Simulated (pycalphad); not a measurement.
All values are pycalphad results on the COST 507 light-alloy database (1999) (1 atm), not direct measurements. The database dates from 1999; later assessments differ in places, in temperatures and in the compounds included. Amounts are mole fractions of atoms.

**Question.** Give the equilibrium state of Mg-13.44Zn-1.12Cu (at.%) at 750 K.

**Answer.** 
```
T = 750.00 K, P = 101325 Pa, N = 1 mol of atoms
G = -35271 J/mol, H = 15248 J/mol, S = 67.36 J/(mol K)  (SER reference)
chemical potentials (J/mol): Mg -30930, Zn -59435, Cu -76461
phase             fraction      x(Mg)      x(Zn)      x(Cu)
LIQUID              0.7454     0.8102     0.1748     0.0150
HCP_A3              0.2546     0.9839     0.0161   2.72e-05
```

**Question.** Give the equilibrium state of Mg-13.44Zn-1.12Cu (at.%) at 630 K.

**Answer.** hcp, fraction 0.760, with 2.7 Zn, <0.01 Cu at.%; MGZN, fraction 0.240, with 47.3 Zn, 4.7 Cu at.%.

Database names, with the compositions (at.%) that they take in these runs: MGZN: Mg 48 Zn 47 Cu 4. HCP_A3 is hcp.
